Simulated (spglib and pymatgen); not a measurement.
```cif
data_LaPt3Si
_chemical_formula_sum 'La1 Si1 Pt3'
_space_group_name_H-M_alt 'P4mm'
_space_group_IT_number 99
_space_group_name_Hall 'P 4 -2'
_cell_length_a 4.14266
_cell_length_b 4.14266
_cell_length_c 5.45411
_cell_angle_alpha 90.000
_cell_angle_beta 90.000
_cell_angle_gamma 90.000
loop_
_atom_site_label
_atom_site_type_symbol
_atom_site_symmetry_multiplicity
_atom_site_Wyckoff_symbol
_atom_site_fract_x
_atom_site_fract_y
_atom_site_fract_z
_atom_site_occupancy
La1 La 1 b 0.50000 0.50000 0.69522 1
Si1 Si 1 a 0.00000 0.00000 0.97332 1
Pt1 Pt 2 c 0.00000 0.50000 0.19528 1
Pt2 Pt 1 a 0.00000 0.00000 0.54911 1
```

Problem. How many optical modes are there at Γ, of which symmetry, and which show in IR and Raman spectra?

Solution. Point group 4mm, 5 atoms in the primitive cell, 15 modes. Γ = 4A1 + B1 + 5E. Acoustic: A1 + E. IR active: 3A1 + 4E. Raman active: 3A1 + B1 + 4E. Silent: none. (Labels as in phonopy's character tables, standard setting.)

The structure is the DFT-relaxed one (GGA, GGA+U or r2SCAN) of Materials Project entry mp-1206882. Analysis: spglib and pymatgen, 0.01 Å.
